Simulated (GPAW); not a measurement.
# Dielectric function and optical constants of Zr3Ag, part 2 of 2

Aim: the dielectric function of Zr3Ag, and the optical constants that follow from it.

GPAW 26.7.0; DFT, PBE, plane-wave PAW (GPAW data sets), scalar-relativistic, RPA, optical limit.

So far. Step 2 (Ground state): There are states at the Fermi level within the smearing, so the occupations stay smeared and the carriers get a Drude term.

## (4) Dielectric function, RPA (continued)

The Im ε has structure finer than the step of the table below, so its rows give means over 1 eV, whole bins alone (the curve runs from 0.619 to 25.0 eV). Peaks (eV: height): E ∥ x 8.0: 4.55; E ∥ z 4.0: 9.81, 8.4: 4.84.

Sum at mesh points, not converged in k. Table of Im ε by photon energy; means over each step:

```csv
photon energy (eV),E ∥ x,E ∥ z
2,23.4,21.8
3,11.8,10.9
4,8.81,8.82
5,6.15,7.01
6,5.16,5.73
7,3.91,3.56
8,4.19,4.51
9,2.73,2.87
10,1.64,1.60
11,1.24,1.33
12,1.15,1.12
13,0.940,0.894
14,0.856,0.899
15,0.787,0.707
16,0.679,0.588
17,0.565,0.528
18,0.461,0.435
19,0.368,0.378
20,0.296,0.334
21,0.257,0.254
22,0.237,0.240
23,0.249,0.280
24,0.198,0.228
```

Values under 1 per cm are given as 1; sum at mesh points, not converged in k. Table of absorption coefficient by photon energy:

```csv
photon energy (eV),E ∥ x (1/cm),E ∥ z (1/cm)
1.010,5.9e5,4.9e5
1.486,7.1e5,6.4e5
1.985,8.6e5,8.0e5
2.508,8.9e5,8.0e5
3.018,8.8e5,8.2e5
3.510,9.6e5,8.4e5
3.980,1.0e6,9.3e5
4.516,1.1e6,1.0e6
4.981,1.0e6,1.1e6
5.515,1.1e6,1.1e6
6.021,1.2e6,1.3e6
6.494,1.2e6,1.3e6
6.985,1.2e6,1.1e6
7.496,1.2e6,1.1e6
8.026,1.5e6,1.4e6
8.516,1.6e6,1.7e6
9.023,1.6e6,1.7e6
9.483,1.5e6,1.5e6
10.026,1.4e6,1.3e6
10.519,1.3e6,1.3e6
11.029,1.2e6,1.3e6
11.479,1.2e6,1.2e6
12.023,1.2e6,1.2e6
12.504,1.2e6,1.1e6
13.000,1.1e6,1.1e6
13.512,1.0e6,1.0e6
14.040,1.0e6,1.1e6
14.493,1.0e6,1.1e6
14.960,1.0e6,1.0e6
15.536,9.8e5,8.9e5
16.031,9.3e5,8.6e5
16.541,9.3e5,7.9e5
16.959,8.8e5,7.9e5
17.496,7.7e5,7.2e5
18.049,7.3e5,6.5e5
18.504,6.6e5,6.0e5
18.969,5.9e5,5.3e5
19.447,5.3e5,5.5e5
20.061,4.3e5,4.9e5
20.438,4.1e5,4.3e5
20.953,3.7e5,3.6e5
21.482,3.5e5,3.3e5
22.024,3.2e5,3.1e5
22.440,3.4e5,3.6e5
23.009,3.5e5,3.9e5
23.446,3.4e5,3.9e5
24.042,2.7e5,3.0e5
24.500,2.4e5,2.9e5
```

Sum at mesh points, not converged in k. Reflectivity at normal incidence against photon energy; read off at these points:

```csv
photon energy (eV),E ∥ x (%),E ∥ z (%)
1.0,72.5,66.7
2.0,65.7,63.0
3.0,54.4,50.5
4.0,51.0,44.2
5.0,43.5,43.3
6.0,44.5,43.4
7.0,37.0,36.5
8.0,39.8,34.9
9.0,49.6,53.2
9.3,48.5,55.0
9.5,49.8,52.8
10.0,46.2,44.2
11.0,39.9,37.7
12.0,32.4,36.2
13.0,29.4,27.9
14.0,21.7,23.4
15.0,20.9,22.9
16.0,17.6,17.3
17.0,16.7,13.2
18.0,12.6,10.8
19.0,8.99,6.66
20.0,5.98,5.64
21.0,3.32,3.11
22.0,1.85,1.52
23.0,1.40,1.35
24.0,0.834,0.928
```

The Im ε, E ∥ x has structure finer than the step of the table below, so its rows give means over 1 eV, whole bins alone (the curve runs from 0.619 to 25.0 eV). Peaks (eV: height): without local fields 8.0: 4.54; with local fields 8.0: 4.55.

Sum at mesh points, not converged in k. The Im ε, E ∥ x by photon energy; means over each step:

```csv
photon energy (eV),without local fields,with local fields
2,23.5,23.4
3,12.1,11.8
4,9.29,8.81
5,6.33,6.15
6,4.97,5.16
7,3.74,3.91
8,4.17,4.19
9,2.68,2.73
10,1.60,1.64
11,1.23,1.24
12,1.16,1.15
13,0.991,0.940
14,0.974,0.856
15,0.853,0.787
16,0.695,0.679
17,0.587,0.565
18,0.508,0.461
19,0.431,0.368
20,0.344,0.296
21,0.295,0.257
22,0.269,0.237
23,0.252,0.249
24,0.210,0.198
```

Sum at mesh points, not converged in k. The loss function −Im 1/ε at q → 0 by energy loss; read off at these points:

```csv
energy loss (eV),E ∥ x,E ∥ z
1.0,0.0184,0.0234
2.0,0.0354,0.0400
3.0,0.0756,0.0854
4.0,0.0939,0.101
5.0,0.146,0.132
6.0,0.157,0.146
7.0,0.239,0.253
8.0,0.194,0.209
9.0,0.209,0.181
10.0,0.322,0.357
11.0,0.511,0.492
12.0,0.680,0.617
13.0,0.887,0.986
14.0,1.14,1.05
15.0,1.23,1.38
16.0,1.49,1.67
17.0,1.74,1.68
17.4,1.92,1.82
17.5,1.91,1.82
18.0,1.86,1.80
19.0,1.70,1.37
20.0,1.26,1.22
21.0,0.788,0.745
22.0,0.524,0.471
23.0,0.474,0.484
24.0,0.328,0.366
```

From ε follow the optical constants at some laser and lamp lines:

```csv
wavelength (nm),n x,k x,R (%) x,1/α x,n z,k z,R (%) z,1/α z
1550,5.06,6.859,75.8,18 nm,4.93,5.863,71.6,21 nm
1064,3.95,5.145,69.0,16 nm,4.26,4.617,65.2,18 nm
532,2.24,3.737,63.4,11 nm,2.23,3.423,59.8,12 nm
405,1.97,2.865,53.8,11 nm,1.99,2.642,50.0,12 nm
365,1.93,2.734,52.0,11 nm,1.90,2.475,47.7,12 nm
308,1.75,2.603,51.1,9.4 nm,2.08,2.359,44.7,10 nm
248,1.47,2.073,43.5,9.5 nm,1.64,2.146,43.3,9.2 nm
```

A polished face would reflect 62 % of daylight and look faintly yellow (CIE x = 0.324, y = 0.342 under D65).

## (5) What came out

```
centre of weight of the strongest loss peak in the window, first axis : 17.4 eV
```

In words: At this level (PBE, RPA) Zr3Ag is a metal. The mesh is too coarse to trust the carriers' weight, the reflectivity or the colour to better than tens of per cent. A polished face would reflect 62 % of daylight and look faintly yellow (CIE x = 0.324, y = 0.342 under D65). The carriers' damping of 0.2 eV is typed, not computed; it shapes the response at the lowest energies. The curves end at 25 eV, about where the summed bands run out. In this version of GPAW the matrix elements of the optical limit are incomplete, which can lower ε − 1 by up to a tenth where first-row anions or d states rule, and shift it by more in d metals. GPAW's carrier term has the form −ωp²/(ω + i·rate)², which damps like twice the rate and fails at low energy, so the curves leave the lowest energies out. The sum runs over mesh points 0.20 Å⁻¹ apart with no interpolation, so peaks are partly noise of the mesh, and the Drude plasma energy, a sum over the Fermi surface, isn't converged.

Wall times in the study that this comes from, which may hold more runs than are used here (GPAW, PBE, Zr3Ag, 4 atoms, cutoff 500 eV), all on 1 thread of Intel Xeon Platinum 8488C (Sapphire Rapids), shared host:

| run | k-mesh | local-field cutoff | wall time |
| --- | --- | --- | --- |
| SCF | 5×5×6 | – | 27 s |
| states at fixed density | 8×8×8 | – | 5.6 min |
| dielectric function | 8×8×8 | 50 eV | 44 s |

Each time is that of one step. Some steps read the files of earlier runs, which need not all be listed here.

[Machine, clock and banner lines and Python warnings are left out of the logs.]

[Logs are printed without paths, hosts, clocks, repeated set-up lines and the standing remarks that a program may print on its own settings, such as how far it seeks lower states.]

[Hosts, paths, dates, database ids (printed as entryN), source tags and the programs' standing remarks are cut or masked in the printed files.]
